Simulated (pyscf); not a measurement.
Thermochemistry of product channels of HO–SiH₂–F (SMILES O[SiH2]F) + HCl (SMILES Cl) on the singlet surface, in kcal/mol, from ωB97M-D3(BJ)/def2-TZVP energies (ideal gas, 1 atm, RRHO with modes under 100 cm⁻¹ raised to 100, one conformer, R ln 2 for chiral ones without a mode under 150 cm⁻¹). PySCF, gas phase, ωB97X-D3(BJ)/def2-SVP geometries.

| products | ΔE | ΔH(298 K) | ΔG(600 K) | ΔG(900 K) |
|---|---|---|---|---|
| HO–SiH(F)–Cl (SMILES O[SiH](F)Cl) + H₂ (SMILES [H][H]) | ? | -23.5 | -20.4 | -19.4 |
| HO–SiH₂–Cl (SMILES O[SiH2]Cl) + HF (SMILES F) | ? | +12.3 | +12.3 | +12.2 |

Problem. Some entries are withheld; supply them.

Solution. 
- HO–SiH(F)–Cl (SMILES O[SiH](F)Cl) + H₂ (SMILES [H][H]), ΔE: -22.0
- HO–SiH₂–Cl (SMILES O[SiH2]Cl) + HF (SMILES F), ΔE: +11.3

These are energies of the channels, which say nothing of barriers.
